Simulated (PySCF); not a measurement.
C4H13Al2N, singlet, at a GFN2-xTB geometry (such geometries of metal compounds can be far from the true shape); CASSCF(4,6)/STO-3G run with PySCF.

PySCF was given this input:
```python
from pyscf import gto, scf, mcscf, mp
import numpy

mol = gto.M(
    atom='''
Al    1.681363   -0.047784    0.398242
C     2.811448   -0.900451    1.808849
C     2.375148    1.223600   -0.968964
N    -0.076504   -0.479714    0.374625
Al   -1.696752   -0.057500   -0.312869
C    -1.905447    1.637883   -1.338592
C    -3.185521   -1.349311    0.019042
H     2.753284   -1.993753    1.789959
H     2.517489   -0.597147    2.819163
H     3.866664   -0.637004    1.694067
H     3.304759    1.715625   -0.668403
H     1.639091    2.006868   -1.174886
H     2.575541    0.731364   -1.925855
H    -0.205686   -1.284953    0.993963
H    -2.913046    1.772362   -1.742586
H    -1.687205    2.513898   -0.719354
H    -1.210195    1.681732   -2.182609
H    -2.987385   -2.333154   -0.418980
H    -3.360989   -1.520904    1.086226
H    -4.130514   -0.998573   -0.404945
''',
    basis='sto-3g',
    charge=0,
    spin=0,
    verbose=4,
)

mf = scf.RHF(mol)
mf.kernel()
mc = mcscf.CASSCF(mf, 6, 4)
mc.fix_spin_(ss=0.0)
noons, natorbs = mcscf.addons.make_natural_orbitals(mp.MP2(mf).run())
mc.kernel(natorbs)
occ = numpy.linalg.eigvalsh(mc.fcisolver.make_rdm1(mc.ci, mc.ncas, mc.nelecas))[::-1]
ss = mc.fcisolver.spin_square(mc.ci, mc.ncas, mc.nelecas)[0]
print('natural occupations', occ.round(4), ' <S^2>', round(ss, 4))
```

### Question
Write the output that PySCF gives for this input, abridged.

### Answer

```
PySCF version 2.14.0

[INPUT] verbose = 4
[INPUT] num. atoms = 20
[INPUT] num. electrons = 70
[INPUT] charge = 0
[INPUT] spin (= nelec alpha-beta = 2S) = 0
[INPUT] symmetry False subgroup None
[INPUT] Mole.unit = angstrom
[INPUT] Symbol           X                Y                Z      unit          X                Y                Z       unit  Magmom
[...]
nuclear repulsion = 389.919515001159
number of shells = 38
number of NR pGTOs = 168
number of NR cGTOs = 56
basis = sto-3g
ecp = {}

******** <class 'pyscf.scf.hf.RHF'> ********
method = RHF
initial guess = minao
damping factor = 0
level_shift factor = 0
DIIS = <class 'pyscf.scf.diis.CDIIS'>
diis_start_cycle = 1
diis_space = 8
diis_damp = 0
SCF conv_tol = 1e-09
SCF conv_tol_grad = None
SCF max_cycles = 50
direct_scf = True
direct_scf_tol = 1e-13
Set gradient conv threshold to 3.16228e-05
Initial guess from minao.
init E= -688.865361929931
[...]
cycle= 1 E= -688.997559452171  delta_E= -0.132  |g|= 0.563  |ddm|= 4.99
[...]
cycle= 2 E= -689.103213582093  delta_E= -0.106  |g|= 0.234  |ddm|= 1.12
[...]
cycle= 3 E= -689.121673830655  delta_E= -0.0185  |g|= 0.0439  |ddm|= 0.349
[...]
cycle= 4 E= -689.122634744324  delta_E= -0.000961  |g|= 0.00713  |ddm|= 0.0958
[...]
cycle= 5 E= -689.122661403619  delta_E= -2.67e-05  |g|= 0.00155  |ddm|= 0.0158
[...]
cycle= 6 E= -689.122663212582  delta_E= -1.81e-06  |g|= 0.000479  |ddm|= 0.00373
[...]
cycle= 7 E= -689.122663459589  delta_E= -2.47e-07  |g|= 8.62e-05  |ddm|= 0.0017
[...]
cycle= 8 E= -689.122663467216  delta_E= -7.63e-09  |g|= 1.1e-05  |ddm|= 0.000319
[...]
cycle= 9 E= -689.122663467311  delta_E= -9.5e-11  |g|= 1.03e-06  |ddm|= 3.54e-05
[...]
Extra cycle  E= -689.122663467311  delta_E= -4.55e-13  |g|= 3.38e-07  |ddm|= 2.25e-06
converged SCF energy = -689.122663467311

******** <class 'pyscf.mp.mp2.RMP2'> ********
nocc = 35, nmo = 56
E(RMP2) = -689.456447891446  E_corr = -0.333784424134771
E(SCS-RMP2) = -689.485522855091  E_corr = -0.362859387779253
E_corr(same-spin) = -0.0434791398259293
E_corr(oppo-spin) = -0.290305284308842

******** <class 'pyscf.mcscf.mc1step.CASSCF'> ********
CAS (2e+2e, 6o), ncore = 33, nvir = 17
max_cycle_macro = 50
max_cycle_micro = 4
conv_tol = 1e-07
conv_tol_grad = None
orbital rotation max_stepsize = 0.02
orbital rotation threshold for CI restart = 0.01
augmented hessian ah_max_cycle = 30
augmented hessian ah_conv_tol = 1e-12
augmented hessian ah_linear dependence = 1e-14
augmented hessian ah_level shift = 1e-08
augmented hessian ah_start_tol = 2.5
augmented hessian ah_start_cycle = 3
augmented hessian ah_grad_trust_region = 3
kf_trust_region = 3
kf_interval = 4
ci_response_space = 4
ci_grad_trust_region = 3
with_dep4 0
natorb = False
canonicalization = True
sorting_mo_energy = False
ao2mo_level = 2
internal_rotation = False
******** <class 'pyscf.fci.addons.SpinPenaltyFCISolver'> ********
max. cycles = 50
conv_tol = 1e-08
davidson only = True
linear dependence = 1e-12
level shift = 0.001
max iter space = 12
nroots = 1
pspace_size = 400
spin = None
CASCI E = -689.130594821723  S^2 = 0.0000000
Set conv_tol_grad to 0.000316228
macro iter   1 ( 21 JK    4 micro), CASSCF E = -689.140605624173  dE = -1.00108024e-02  S^2 = 0.0000000
               |grad[o]|=0.0145  |grad[c]|=0.0249  |ddm|=0.0414  |maxRot[o]|=0.311
macro iter   2 ( 21 JK    4 micro), CASSCF E = -689.150802165049  dE = -1.01965409e-02  S^2 = 0.0000000
               |grad[o]|=0.0159  |grad[c]|=0.0254  |ddm|=0.0267  |maxRot[o]|=0.248
macro iter   3 ( 21 JK    4 micro), CASSCF E = -689.155691144726  dE = -4.88897968e-03  S^2 = 0.0000000
               |grad[o]|=0.0119  |grad[c]|=0.0122  |ddm|=0.00576  |maxRot[o]|=0.299
macro iter   4 ( 21 JK    4 micro), CASSCF E = -689.156703922744  dE = -1.01277802e-03  S^2 = 0.0000000
               |grad[o]|=0.00544  |grad[c]|=0.00568  |ddm|=0.00656  |maxRot[o]|=0.246
macro iter   5 ( 21 JK    4 micro), CASSCF E = -689.157268362160  dE = -5.64439416e-04  S^2 = 0.0000000
               |grad[o]|=0.00213  |grad[c]|=0.00338  |ddm|=0.00336  |maxRot[o]|=0.305
macro iter   6 ( 21 JK    4 micro), CASSCF E = -689.157557825215  dE = -2.89463056e-04  S^2 = 0.0000000
               |grad[o]|=0.00146  |grad[c]|=0.00146  |ddm|=0.000815  |maxRot[o]|=0.305
macro iter   7 ( 12 JK    4 micro), CASSCF E = -689.157601563818  dE = -4.37386029e-05  S^2 = 0.0000000
               |grad[o]|=0.000434  |grad[c]|=0.00294  |ddm|=0.00276  |maxRot[o]|=0.0522
macro iter   8 ( 12 JK    4 micro), CASSCF E = -689.157674487808  dE = -7.29239900e-05  S^2 = 0.0000000
               |grad[o]|=0.000627  |grad[c]|=0.00326  |ddm|=0.00443  |maxRot[o]|=0.0469
macro iter   9 ( 13 JK    4 micro), CASSCF E = -689.157754152252  dE = -7.96644440e-05  S^2 = 0.0000000
               |grad[o]|=0.000838  |grad[c]|=0.00175  |ddm|=0.00389  |maxRot[o]|=0.0405
macro iter  10 ( 13 JK    4 micro), CASSCF E = -689.157816924200  dE = -6.27719471e-05  S^2 = 0.0000000
               |grad[o]|=0.000814  |grad[c]|=0.00122  |ddm|=0.00306  |maxRot[o]|=0.0354
macro iter  11 ( 12 JK    4 micro), CASSCF E = -689.157854199069  dE = -3.72748696e-05  S^2 = 0.0000000
               |grad[o]|=0.00066  |grad[c]|=0.000873  |ddm|=0.00221  |maxRot[o]|=0.0275
macro iter  12 ( 10 JK    3 micro), CASSCF E = -689.157870093230  dE = -1.58941614e-05  S^2 = 0.0000000
               |grad[o]|=0.000437  |grad[c]|=0.000662  |ddm|=0.00141  |maxRot[o]|=0.0188
macro iter  13 (  7 JK    2 micro), CASSCF E = -689.157874256667  dE = -4.16343619e-06  S^2 = 0.0000000
               |grad[o]|=0.000231  |grad[c]|=0.000867  |ddm|=0.000619  |maxRot[o]|=0.00936
macro iter  14 (  3 JK    1 micro), CASSCF E = -689.157875026510  dE = -7.69843268e-07  S^2 = 0.0000000
               |grad[o]|=0.000131  |grad[c]|=0.000722  |ddm|=0.000219  |maxRot[o]|=0.00306
macro iter  15 (  3 JK    1 micro), CASSCF E = -689.157875408637  dE = -3.82127155e-07  S^2 = 0.0000000
               |grad[o]|=9.28e-05  |grad[c]|=0.000506  |ddm|=0.000155  |maxRot[o]|=0.00209
macro iter  16 (  3 JK    1 micro), CASSCF E = -689.157875593214  dE = -1.84577402e-07  S^2 = 0.0000000
               |grad[o]|=6.57e-05  |grad[c]|=0.000351  |ddm|=5.47e-05  |maxRot[o]|=0.0015
macro iter  17 (  3 JK    1 micro), CASSCF E = -689.157875678974  dE = -8.57596660e-08  S^2 = 0.0000000
               |grad[o]|=4.26e-05  |grad[c]|=0.000249  |ddm|=4.33e-05  |maxRot[o]|=0.000973
1-step CASSCF converged in  17 macro (217 JK  53 micro) steps
CASSCF canonicalization
Density matrix diagonal elements [1.97658085e+00 1.98190341e+00 1.32743947e-02 5.20304916e-03
 6.07214783e-04 2.24310785e-02]
CASSCF energy = -689.157875678974
CASCI E = -689.157875678974  E(CI) = -4.97496740940198  S^2 = 0.0000000
natural occupations [1.9824e+00 1.9764e+00 2.2600e-02 1.6500e-02 1.5000e-03 6.0000e-04]  <S^2> 0.0
```
